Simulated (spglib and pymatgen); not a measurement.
This cell was written in a non-standard basis with a shifted origin.

```
CELL_PARAMETERS angstrom
    -10.03775    -0.55234     3.91526
     -4.69514    -5.36737     3.71049
      7.70184    -2.46861     6.17474
ATOMIC_POSITIONS crystal
  B  0.54460 0.27793 0.65565
  B  0.62306 0.19947 0.15565
  B  0.41159 0.24801 0.48341
  B  0.73055 0.09198 0.89289
  B  0.41159 0.24801 0.98341
  B  0.20012 0.62241 0.81117
  B  0.91159 0.91094 0.39289
  B  0.54460 0.27793 0.94418
  B  0.91159 0.91094 0.57393
  B  0.09263 0.72990 0.07393
  B  0.27858 0.54395 0.02264
  B  0.62306 0.19947 0.52264
  B  0.20012 0.62241 0.44418
  B  0.41159 0.57387 0.48341
  B  0.41159 0.57387 0.98341
  B  0.27858 0.54395 0.31117
  Ho 0.41159 0.91094 0.98341
  Ho 0.27315 0.77300 0.66419
  Ho 0.91159 0.68732 0.16419
  Ho 0.55003 0.04888 0.30263
  Ho 0.91159 0.13456 0.80263
  Ho 0.27315 0.32576 0.66419
  Ho 0.91159 0.13456 0.16419
  Ho 0.91159 0.68732 0.80263
  Ho 0.41159 0.91094 0.48341
  Ho 0.55003 0.49612 0.30263
  Si 0.91159 0.41094 0.36810
  Si 0.14221 0.18032 0.09872
  Si 0.68097 0.64156 0.86810
  Si 0.91159 0.41094 0.59872
```

Q: Find the space group, the conventional cell and the occupied Wyckoff positions.

A: Tetragonal, point group 4/mmm, Pearson symbol tP30; the primitive cell holds 30 atoms. Sites, in one of the equivalent choices of origin:

Space group P4/mbm (No. 127); a = b = 7.1951 Å, c = 8.0387 Å, α = β = γ = 90.00°

| atom | site | symmetry | x | y | z |
|---|---|---|---|---|---|
| Ho | 8k | ..m | 0.1808 | 0.3192 | 0.2236 |
| Ho | 2b | 4/m.. | 0.5000 | 0.5000 | 0.5000 |
| Si | 4h | m.2m | 0.3847 | 0.1153 | 0.5000 |
| B | 8i | m.. | 0.1722 | 0.0392 | 0.0000 |
| B | 4g | m.2m | 0.4095 | 0.0905 | 0.0000 |
| B | 4e | 4.. | 0.0000 | 0.0000 | 0.1629 |

The structure is the DFT-relaxed one (GGA, GGA+U or r2SCAN) of Materials Project entry mp-1212227. (spglib and pymatgen; tolerance 0.01 Å.)
